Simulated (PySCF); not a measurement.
Gas-phase reaction: Si + C4H6 (butadiene) ⇌ vinylsilane + 2 C

Energies from PySCF, thermal terms from the rigid-rotor harmonic-oscillator model, ideal gas at 1 bar. † marks an energy on the PBE0/def2-TZVP geometry and frequencies. CCSD(T) freezes the core. Open shells (unrestricted): Si (multiplicity 3), C (multiplicity 3); the rest are closed-shell singlets. Spin-orbit splitting is ignored; it lowers the true energy and changes the entropy of Si, C. CCSD(T) isn't extrapolated to the basis-set limit.

CCSD(T)/def2-TZVPP† gives ΔH°(298 K) = 929 kJ.

Q: What do LDA/def2-TZVP†, PBE/def2-TZVP†, CCSD(T)/def2-SVP† give?

A: LDA/def2-TZVP†: 1164 kJ; PBE/def2-TZVP†: 1042 kJ; CCSD(T)/def2-SVP†: 952 kJ. For scale, ΔH°(298 K) is 929 kJ at this level, 955 kJ at ωB97M-V/def2-TZVP†, and runs from 674 to 1312 kJ over the 20 levels computed.
